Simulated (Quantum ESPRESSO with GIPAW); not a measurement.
# Solid-state NMR of Cs3GaF6 by GIPAW

Wanted: NMR shieldings for each site of Cs3GaF6.

Program: Quantum ESPRESSO with GIPAW 8.0dev (patched build). Level of theory: DFT, PBEsol, plane-wave PAW (pslibrary 1.0.0 recipes), scalar-relativistic, GIPAW; a patched development version of the program. Results are calculated unless marked as measured.

### Step 1. The structure

The structure is cubic, space group Fm-3m (No. 225). Conventional cell: a = 9.448 Å, b = 9.448 Å, c = 9.448 Å, α = 90.00°, β = 90.00°, γ = 90.00°. Nearest to Cs lie 6 F at 2.80 Å. Nearest to Cs lie 12 F at 3.37 Å. Ga has 6 F at 1.92 Å nearest. Nearest to F lie 1 Ga at 1.92 Å and 5 Cs at 2.80 to 3.37 Å. Farther neighbours and most contacts between anions are not listed.

The cell is an entry of the Crystallography Open Database; it need not be the form that is stable at ambient conditions.

A relaxation of the atoms beforehand (Quantum ESPRESSO with GIPAW) moved none by more than 0.003 Å.

### Step 2. Self-consistent run

GIPAW is a response on top of the ground state, so the wavefunctions come first. Their errors pass straight into the induced current, hence the tight threshold. No empty states are asked for: the response is solved without them. The mesh has a spacing of 0.39 Å⁻¹ at most. The PAW files were made with ld1.x from the pslibrary 1.0.0 recipes, with GIPAW reconstruction switched on (the recipe of F and Cs slightly mended, as the packaged one fails to give a sound file).

Input file scf.in:

```
&control
  calculation = 'scf'
  prefix = 'x'
  outdir = './tmp/'
  pseudo_dir = './'
/
&system
  ibrav = 0
  nat = 10
  ntyp = 3
  ecutwfc = 70
  ecutrho = 420
  nbnd = 41
/
&electrons
  conv_thr = 1.0d-10
  mixing_beta = 0.7
  electron_maxstep = 100
/
ATOMIC_SPECIES
  Cs 132.905 Cs.pbesol-spnd-kjpaw_psl.1.0.0-gipaw.UPF
  Ga 69.723 Ga.pbesol-dn-kjpaw_psl.1.0.0-gipaw.UPF
  F 18.998 F.pbesol-n-kjpaw_psl.1.0.0-gipaw.UPF
CELL_PARAMETERS angstrom
  0.00000000 4.72390000 4.72390000
  4.72390000 0.00000000 4.72390000
  4.72390000 4.72390000 0.00000000
ATOMIC_POSITIONS crystal
  Cs -0.00000000 0.00000000 0.00000000
  Cs 0.25000000 0.25000000 0.25000000
  Cs 0.75000000 0.75000000 0.75000000
  Ga 0.50000000 0.50000000 0.50000000
  F 0.29670888 0.29670888 0.70329112
  F 0.70329112 0.70329112 0.29670888
  F 0.29670888 0.70329112 0.29670888
  F 0.70329112 0.29670888 0.29670888
  F 0.70329112 0.29670888 0.70329112
  F 0.29670888 0.70329112 0.70329112
K_POINTS automatic
  3 3 3 0 0 0
```

On the command line:

```sh
> mpirun -np 4 pw.x -nk 4 -in scf.in > scf.out
```

Output:

```text
[...]
as large as its charge; the limit is 4.5
     Functions over the limit replaced by smooth ones with the moment of the charge, as mend_augmentation asks: 1
     This moves results (see INPUT_PW). Waves and levels in the save fit builds from 8.0dev_s219 on
     using ibrav=0 with symmetry is DISCOURAGED, use correct ibrav instead

     bravais-lattice index     =            0
     lattice parameter (alat)  =      12.6245  a.u.
     unit-cell volume          =    1422.7503 (a.u.)^3
     number of atoms/cell      =           10
     number of atomic types    =            3
     number of electrons       =        82.00
     number of Kohn-Sham states=           41
     kinetic-energy cutoff     =      70.0000  Ry
     charge density cutoff     =     420.0000  Ry
     scf convergence threshold =      1.0E-10
     mixing beta               =       0.7000
     number of iterations used =            8  plain     mixing
     Exchange-correlation= SLA-PW-PSX-PSC
                           (   1   4  10   8   0   0   0)
[...]
Cs                9.00   132.90500     Cs( 1.00)
     Ga               13.00    69.72300     Ga( 1.00)
     F                 7.00    18.99800     F ( 1.00)

     48 Sym. Ops., with inversion, found
[...]
number of k points=     4
[...]
Dense  grid:   206695 G-vectors     FFT dimensions: (  90,  90,  90)

     Smooth grid:   112771 G-vectors     FFT dimensions: (  72,  72,  72)

     Initial potential from superposition of free atoms

     starting charge      81.8802, renormalised to      82.0000
     Starting wfcs are   48 randomized atomic wfcs

     Self-consistent Calculation

     iteration #  1     ecut=    70.00 Ry     beta= 0.70
     Davidson diagonalization with overlap
     ethr =  1.00E-02,  avg # of iterations =  1.5

     total energy              =   -1856.25499169 Ry
     estimated scf accuracy    <       1.32794514 Ry

     iteration #  2     ecut=    70.00 Ry     beta= 0.70
     Davidson diagonalization with overlap
     ethr =  1.62E-03,  avg # of iterations =  7.0

     total energy              =   -1856.71940923 Ry
     estimated scf accuracy    <       1.83906611 Ry

     iteration #  3     ecut=    70.00 Ry     beta= 0.70
     Davidson diagonalization with overlap
     ethr =  1.62E-03,  avg # of iterations =  2.5

     total energy              =   -1857.04198030 Ry
     estimated scf accuracy    <       0.05112465 Ry

[...]
total energy              =   -1857.07975574 Ry
[...]
iteration # 12     ecut=    70.00 Ry     beta= 0.70
     Davidson diagonalization with overlap
     ethr =  1.17E-12,  avg # of iterations =  5.2

     total energy              =   -1857.07975574 Ry
     estimated scf accuracy    <          4.4E-10 Ry

     iteration # 13     ecut=    70.00 Ry     beta= 0.70
     Davidson diagonalization with overlap
     ethr =  5.35E-13,  avg # of iterations =  4.2

     End of self-consistent calculation
     [one-electron energies left out]

!    total energy              =   -1857.07975574 Ry
     total all-electron energy =    -51784.480433 Ry
     estimated scf accuracy    <          1.1E-11 Ry

     The total energy is the sum of the following terms:
     one-electron contribution =    -391.06878756 Ry
     hartree contribution      =     252.24667033 Ry
     xc contribution           =    -158.32808857 Ry
     ewald contribution        =    -315.76442034 Ry
     one-center paw contrib.   =   -1244.16512960 Ry

     convergence has been achieved in  13 iterations
[...]
JOB DONE.
```

It took 53 s on 4 MPI ranks of Arm Neoverse V1, shared host; peak memory 1.5 GiB.

It converged in 13 cycles to an estimated accuracy of 1e-11 Ry, on 4 irreducible k-points.

### Step 3. Magnetic response

The job finds the current that a weak uniform field induces (applied as a long wave, q_gipaw) and the field that this current makes at each nucleus. On atoms with p or d valence electrons much of the paramagnetic part arises close to the nucleus, where the PAW partial waves rebuild the true states. pawproj makes the reconstruction use the PAW data sets' own projectors.

Input file nmr.in:

```
&inputgipaw
  job = 'nmr'
  prefix = 'x'
  tmp_dir = './tmp/'
  restart_mode = 'from_scratch'
  verbosity = 'low'
  q_gipaw = 0.01
  spline_ps = .true.
  conv_threshold = 1.0d-11
  use_nmr_macroscopic_shape = .false.
  pawproj(1) = .true.
  pawproj(2) = .true.
  pawproj(3) = .true.
/
```

On the command line:

```sh
> mpirun -np 4 gipaw.x -in nmr.in > nmr.out
```

Output:

```text
[banner, memory and clock lines left out]
[a note of our patched build left out]

     Parallelizing q-star over 1 images

     IMPORTANT: XC functional enforced from input :
     Exchange-correlation= PBESOL
                           (   1   4  10   8   0   0   0)
     Any further DFT definition will be discarded
     Please, verify this is what you really want

     In Ga.pbesol-dn-kjpaw_psl.1.0.0-gipaw.UPF the largest augmentation function (projectors 3 and 5, L = 1) is 7.7 times
     as large as its charge; the limit is 4.5
     Functions over the limit replaced by smooth ones with the moment of the charge, as in the saved run: 1

[...]
projs nearly linearly dependent: l=0  n1,n2= 1, 2  s=  0.99599683
[...]
alpha_pv=     39.9441 eV

     spline_ps is .false., expect some extrapolation errors

     q-space interpolation up to    84.00 Rydberg

     GIPAW job: nmr
     NMR macroscopic correction: no
[...]
Computing the magnetic susceptibility     isolve=0    ethr=  0.1000E-10
     Starting from scratch
     k-point #    1 of     4      pool #  1    cpu time:       2.4
[...]
End of magnetic susceptibility calculation

     f-sum rule (1st term):
           -72.5255         -0.0000         -0.0000
            -0.0000        -72.5255         -0.0000
            -0.0000         -0.0000        -72.5255

     f-sum rule (2nd term):
            -1.8317         -0.0000         -0.0000
            -0.0000         -1.8317         -0.0000
             0.0000         -0.0000         -1.8317

     f-sum rule (should be   -74.3523):
           -74.3572         -0.0000         -0.0000
            -0.0000        -74.3572         -0.0000
            -0.0000         -0.0000        -74.3572

[... susceptibilities left out ...]
     Contributions to the NMR chemical shifts: -------------------------------

     Macroscopic shape contribution in ppm:                    0.00
             0.0000          0.0000          0.0000
             0.0000          0.0000          0.0000
             0.0000          0.0000          0.0000

     Core contribution in ppm:

     Atom  1  Cs  pos: (  0.000000  0.000000  0.000000)  core sigma:        5983.18
     Atom  2  Cs  pos: (  0.353553  0.353553  0.353553)  core sigma:        5983.18
     Atom  3  Cs  pos: (  1.060660  1.060660  1.060660)  core sigma:        5983.18
     Atom  4  Ga  pos: (  0.707107  0.707107  0.707107)  core sigma:        2361.94
     Atom  5  F   pos: (  0.707107  0.707107  0.419610)  core sigma:         305.83
     Atom  6  F   pos: (  0.707107  0.707107  0.994604)  core sigma:         305.83
     Atom  7  F   pos: (  0.707107  0.419610  0.707107)  core sigma:         305.83
     Atom  8  F   pos: (  0.419610  0.707107  0.707107)  core sigma:         305.83
     Atom  9  F   pos: (  0.707107  0.994604  0.707107)  core sigma:         305.83
     Atom 10  F   pos: (  0.994604  0.707107  0.707107)  core sigma:         305.83

     Bare contribution in ppm:

     Atom  1  Cs  pos: (  0.000000  0.000000  0.000000)  bare sigma:          92.10
[...]
Atom  2  Cs  pos: (  0.353553  0.353553  0.353553)  bare sigma:          98.32
[...]
Atom  3  Cs  pos: (  1.060660  1.060660  1.060660)  bare sigma:          98.32
[...]
Atom  4  Ga  pos: (  0.707107  0.707107  0.707107)  bare sigma:        -225.44
[...]
Atom  5  F   pos: (  0.707107  0.707107  0.419610)  bare sigma:          78.60
[...]
Atom  6  F   pos: (  0.707107  0.707107  0.994604)  bare sigma:          78.60
[...]
Atom  7  F   pos: (  0.707107  0.419610  0.707107)  bare sigma:          78.60
[...]
Atom  8  F   pos: (  0.419610  0.707107  0.707107)  bare sigma:          78.60
[...]
Atom  9  F   pos: (  0.707107  0.994604  0.707107)  bare sigma:          78.60
[...]
Atom 10  F   pos: (  0.994604  0.707107  0.707107)  bare sigma:          78.60
[...]
Diamagnetic contribution in ppm:

     Atom  1  Cs  pos: (  0.000000  0.000000  0.000000)  dia sigma:         -22.60
[...]
Atom  2  Cs  pos: (  0.353553  0.353553  0.353553)  dia sigma:         -22.58
[...]
Atom  3  Cs  pos: (  1.060660  1.060660  1.060660)  dia sigma:         -22.58
[...]
Atom  4  Ga  pos: (  0.707107  0.707107  0.707107)  dia sigma:         253.69
[...]
Atom  5  F   pos: (  0.707107  0.707107  0.419610)  dia sigma:          42.87
[...]
Atom  6  F   pos: (  0.707107  0.707107  0.994604)  dia sigma:          42.87
[...]
Atom  7  F   pos: (  0.707107  0.419610  0.707107)  dia sigma:          42.87
[...]
Atom  8  F   pos: (  0.419610  0.707107  0.707107)  dia sigma:          42.87
[...]
Atom  9  F   pos: (  0.707107  0.994604  0.707107)  dia sigma:          42.87
[...]
Atom 10  F   pos: (  0.994604  0.707107  0.707107)  dia sigma:          42.87
[...]
Paramagnetic contribution in ppm:

     Atom  1  Cs  pos: (  0.000000  0.000000  0.000000)  para sigma:       -3231.69
[...]
Atom  2  Cs  pos: (  0.353553  0.353553  0.353553)  para sigma:       -2989.87
[...]
Atom  3  Cs  pos: (  1.060660  1.060660  1.060660)  para sigma:       -2989.87
[...]
Atom  4  Ga  pos: (  0.707107  0.707107  0.707107)  para sigma:       -1765.14
[...]
Atom  5  F   pos: (  0.707107  0.707107  0.419610)  para sigma:         104.47
[...]
Atom  6  F   pos: (  0.707107  0.707107  0.994604)  para sigma:         104.47
[...]
Atom  7  F   pos: (  0.707107  0.419610  0.707107)  para sigma:         104.47
[...]
Atom  8  F   pos: (  0.419610  0.707107  0.707107)  para sigma:         104.47
[...]
Atom  9  F   pos: (  0.707107  0.994604  0.707107)  para sigma:         104.47
[...]
Atom 10  F   pos: (  0.994604  0.707107  0.707107)  para sigma:         104.47
[...]
Paramagnetic US occ-occ contribution in ppm:

     Atom  1  Cs  pos: (  0.000000  0.000000  0.000000)  para_oo sigma:         -12.36
[...]
Atom  2  Cs  pos: (  0.353553  0.353553  0.353553)  para_oo sigma:          -2.38
[...]
Atom  3  Cs  pos: (  1.060660  1.060660  1.060660)  para_oo sigma:          -2.38
[...]
Atom  4  Ga  pos: (  0.707107  0.707107  0.707107)  para_oo sigma:          -6.20
[...]
Atom  5  F   pos: (  0.707107  0.707107  0.419610)  para_oo sigma:           3.52
[...]
Atom  6  F   pos: (  0.707107  0.707107  0.994604)  para_oo sigma:           3.52
[...]
Atom  7  F   pos: (  0.707107  0.419610  0.707107)  para_oo sigma:           3.52
[...]
Atom  8  F   pos: (  0.419610  0.707107  0.707107)  para_oo sigma:           3.52
[...]
Atom  9  F   pos: (  0.707107  0.994604  0.707107)  para_oo sigma:           3.52
[...]
Atom 10  F   pos: (  0.994604  0.707107  0.707107)  para_oo sigma:           3.52
[...]
Paramagnetic US L_R Q_R contribution in ppm:

     Atom  1  Cs  pos: (  0.000000  0.000000  0.000000)  para_lq sigma:        2587.94
[...]
Atom  2  Cs  pos: (  0.353553  0.353553  0.353553)  para_lq sigma:        2598.00
[...]
Atom  3  Cs  pos: (  1.060660  1.060660  1.060660)  para_lq sigma:        2598.00
[...]
Atom  4  Ga  pos: (  0.707107  0.707107  0.707107)  para_lq sigma:        1119.68
[...]
Atom  5  F   pos: (  0.707107  0.707107  0.419610)  para_lq sigma:        -300.90
[...]
Atom  6  F   pos: (  0.707107  0.707107  0.994604)  para_lq sigma:        -300.90
[...]
Atom  7  F   pos: (  0.707107  0.419610  0.707107)  para_lq sigma:        -300.90
[...]
Atom  8  F   pos: (  0.419610  0.707107  0.707107)  para_lq sigma:        -300.90
[...]
Atom  9  F   pos: (  0.707107  0.994604  0.707107)  para_lq sigma:        -300.90
[...]
Atom 10  F   pos: (  0.994604  0.707107  0.707107)  para_lq sigma:        -300.90
[...]
Total NMR chemical shifts in ppm: ---------------------------------------
     (adopting the Simpson convention for anisotropy and asymmetry)-----------

     Atom  1  Cs  pos: (  0.000000  0.000000  0.000000)  Total sigma:        5396.56
          5396.5613          0.0000         -0.0000
            -0.0000       5396.5613         -0.0000
            -0.0000         -0.0000       5396.5613

     Cs      1    anisotropy:      0.00    eta:    0.0000
[...]
Atom  2  Cs  pos: (  0.353553  0.353553  0.353553)  Total sigma:        5664.67
          5664.6746         -0.0000         -0.0000
             0.0000       5664.6746          0.0000
            -0.0000          0.0000       5664.6746

     Cs      2    anisotropy:      0.00    eta:    0.0000
[...]
Atom  3  Cs  pos: (  1.060660  1.060660  1.060660)  Total sigma:        5664.67
[... its tensor is left out ...]
     Atom  4  Ga  pos: (  0.707107  0.707107  0.707107)  Total sigma:        1738.53
          1738.5268          0.0000         -0.0000
             0.0000       1738.5268         -0.0000
            -0.0000         -0.0000       1738.5268

     Ga      4    anisotropy:     -0.00    eta:    0.0000
[...]
Atom  5  F   pos: (  0.707107  0.707107  0.419610)  Total sigma:         234.39
           191.9600         -0.0000         -0.0000
            -0.0000        191.9600          0.0000
            -0.0000         -0.0000        319.2490

     F       5    anisotropy:    127.29    eta:    0.0000
[...]
Atom  6  F   pos: (  0.707107  0.707107  0.994604)  Total sigma:         234.39
[... its tensor is left out ...]
     Atom  7  F   pos: (  0.707107  0.419610  0.707107)  Total sigma:         234.39
[... its tensor is left out ...]
     Atom  8  F   pos: (  0.419610  0.707107  0.707107)  Total sigma:         234.39
[... its tensor is left out ...]
     Atom  9  F   pos: (  0.707107  0.994604  0.707107)  Total sigma:         234.39
[... its tensor is left out ...]
     Atom 10  F   pos: (  0.994604  0.707107  0.707107)  Total sigma:         234.39
[... its tensor is left out ...]
```

The job ended after 10 min (4 MPI ranks; peak memory 1.1 GiB).

The f-sum rule is met to 0.0049 of 74.4 (0.007 %). Converged shieldings require that this miss be small, but a small miss does not prove them. This build smooths some augmentation functions of the files as it reads them, which, it says, moves results; by how much was not measured here.

From the symmetric part of each tensor, with principal values σ11 ≤ σ22 ≤ σ33: σ_iso is their mean, the span is σ33 − σ11 and the skew 3(σ_iso − σ22)/span. (gipaw.x prints an anisotropy in another convention.)

```tsv
site	atom no.	atoms in cell	σ_iso (ppm)	span (ppm)	skew
Cs(1)	1	1	5397	0	-
Cs(2)	2	2	5665	0	-
Ga	4	1	1739	0	-
F	5	6	234.4	127.3	1.00
```

The macroscopic shape term is switched off. For a spherical sample the valence susceptibility of this run would add about 7 ppm to every site, a rough estimate, since the susceptibility converges slowly and lacks part of the PAW terms. Differences within the crystal don't depend on it, but shieldings of different compounds can't be compared to better than a few ppm without it.

Cs(1), Cs(2) and Ga sit on cubic site symmetry, where the tensor must be isotropic. An axis of order three or more runs through F, so two principal values coincide and the skew is ±1. In this run the largest span is that of F (site symmetry 4mm), with principal values 192.0, 192.0 and 319.2 ppm. On F the most shielded direction lies along its short bond to Ga: a field along the bond can't mix the bonding orbital with those across it, so the paramagnetic term is smallest there.

How the isotropic values are made up (ppm). The core part is that of the free atom's core; bare is the current of the smooth valence states; the last two are what the PAW spheres add to the diamagnetic and the paramagnetic current:

```tsv
site	core	bare	reconstruction, dia	reconstruction, para
Cs(1)	5983.2	92.1	-22.6	-656.1
Cs(2)	5983.2	98.3	-22.6	-394.2
Ga	2361.9	-225.4	253.7	-651.7
F	305.8	78.6	42.9	-192.9
```

[end of part 1 of 2]

[Banner, clock, file and message-heading lines were taken out of the pw.x and gipaw.x logs.]

[Logs are printed without paths, hosts, clocks, repeated set-up lines and the standing remarks that a program may print on its own settings, such as how far it seeks lower states.]

[Hosts, paths, dates, database ids (printed as entryN), source tags and the programs' standing remarks are cut or masked in the printed files.]

[Where no reference line passes its bar on scatter, no shift is given, so a measured shift of this compound may stand uncompared.]
